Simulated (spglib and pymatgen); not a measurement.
Simulated powder pattern, Cu Kα, λ = 1.54184 Å (kinematic, ideal powder, no thermal factors, no anomalous dispersion; the 14 strongest lines at most, above 1 %, up to 2θ = 90°):

```csv
2θ (°),I/Imax (%)
31.10,43
31.75,100
31.88,99
32.24,49
33.14,14
45.41,44
45.81,29
55.83,11
56.41,18
56.96,11
57.09,22
57.34,22
66.33,12
66.62,12
```

**Question.** Which structure gives this pattern?
(A) LaCu3(RuO3)4, Im-3 (No. 204), a = b = c = 7.5454 Å, α = β = γ = 90.00°
(B) La2FeNiO6, P2₁/c (No. 14), a = 5.5755 Å, b = 5.5496 Å, c = 9.6306 Å, α = γ = 90.00°, β = 125.23°
(C) Ba3NiRu2O9, P6₃/mmc (No. 194), a = b = 5.7674 Å, c = 14.1454 Å, α = β = 90.00°, γ = 120.00°
(D) La2NiRuO6, P2₁/c (No. 14), a = 5.5537 Å, b = 5.7508 Å, c = 9.6510 Å, α = γ = 90.00°, β = 124.82°

**Answer.** D, La2NiRuO6, P2₁/c (No. 14), a = 5.5537 Å, b = 5.7508 Å, c = 9.6510 Å, α = γ = 90.00°, β = 124.82°

Other candidates: Ba3NiRu2O9, DFT-relaxed, Materials Project mp-22363; LaCu3(RuO3)4, DFT-relaxed, Materials Project mp-680690; La2FeNiO6, DFT-relaxed, Materials Project mp-1223335.

Coordinates from mp-19176 of the Materials Project (computed, not measured). By spglib and pymatgen, symprec 0.01 Å.
